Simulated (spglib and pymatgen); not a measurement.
CoAsS in P2₁3

Space group P2₁3 (No. 198); a = b = c = 5.558 Å, α = β = γ = 90.00°

| atom | site | symmetry | x | y | z |
|---|---|---|---|---|---|
| Co | 4a | .3. | 0.0069 | 0.0069 | 0.0069 |
| As | 4a | .3. | 0.3795 | 0.3795 | 0.3795 |
| S | 4a | .3. | 0.6174 | 0.6174 | 0.6174 |

In the conventional cell, repeated periodically, the Co atom at (0.0069, 0.0069, 0.0069) of the first cell is replaced by Sc; no atom relaxes.

Task: What space group results, and how do the sites split?

Result: Trigonal, point group 3 (order 3, from 12), Pearson symbol hR12. Geometry alone; nothing is said of energy. Sites in one of the equivalent settings:

Space group R3, hexagonal axes (No. 146); a = b = 7.860 Å, c = 9.626 Å, α = β = 90.00°, γ = 120.00°

```csv
atom,site,symmetry,x,y,z
Co,9b,1,0.1759,0.3379,0.3310
Sc,3a,3.,0.0000,0.0000,0.0069
As,9b,1,0.4137,0.0863,0.2068
As,3a,3.,0.0000,0.0000,0.3795
S,9b,1,0.2551,0.2449,0.1275
S,3a,3.,0.0000,0.0000,0.6174
```

Structure: Materials Project mp-16363, relaxed with DFT. Worked out with spglib and pymatgen to 0.01 Å.
